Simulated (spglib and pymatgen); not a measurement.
Simulated powder pattern, Co Kα, λ = 1.79026 Å (kinematic, ideal powder, no thermal factors, no anomalous dispersion; the 14 strongest lines at most, above 1 %, up to 2θ = 90°):

```json
[
 {"2θ (°)": "23.46", "I/Imax (%)": "50"},
 {"2θ (°)": "28.05", "I/Imax (%)": "37"},
 {"2θ (°)": "32.50", "I/Imax (%)": "13"},
 {"2θ (°)": "34.30", "I/Imax (%)": "22"},
 {"2θ (°)": "36.88", "I/Imax (%)": "100"},
 {"2θ (°)": "38.10", "I/Imax (%)": "10"},
 {"2θ (°)": "46.97", "I/Imax (%)": "14"},
 {"2θ (°)": "47.98", "I/Imax (%)": "22"},
 {"2θ (°)": "49.64", "I/Imax (%)": "7.8"},
 {"2θ (°)": "56.50", "I/Imax (%)": "9.5"},
 {"2θ (°)": "57.99", "I/Imax (%)": "21"},
 {"2θ (°)": "63.13", "I/Imax (%)": "19"},
 {"2θ (°)": "69.13", "I/Imax (%)": "15"},
 {"2θ (°)": "70.73", "I/Imax (%)": "13"}
]
```

Pick the candidate that matches the pattern.
A) Cs3CoCl5, I4/mcm (No. 140), a = b = 9.2983 Å, c = 14.4477 Å, α = β = γ = 90.00°
B) NaScCl4, Pbcn (No. 60), a = 6.2048 Å, b = 15.5050 Å, c = 6.3751 Å, α = β = γ = 90.00°
C) Na3ScCl6, P2₁/c (No. 14), a = 6.6492 Å, b = 7.1307 Å, c = 11.8347 Å, α = γ = 90.00°, β = 123.57°
D) Cs3Sc2Cl9, R-3c, hexagonal axes (No. 167), a = b = 12.7947 Å, c = 18.2115 Å, α = β = 90.00°, γ = 120.00°

D, Cs3Sc2Cl9, R-3c, hexagonal axes (No. 167), a = b = 12.7947 Å, c = 18.2115 Å, α = β = 90.00°, γ = 120.00°

Other candidates: Cs3CoCl5, DFT-relaxed, Materials Project mp-1105622; NaScCl4, DFT-relaxed, Materials Project mp-29432; Na3ScCl6, DFT-relaxed, Materials Project mp-1189516.

Structure: Materials Project mp-637194, relaxed with DFT. By spglib and pymatgen, symprec 0.01 Å.
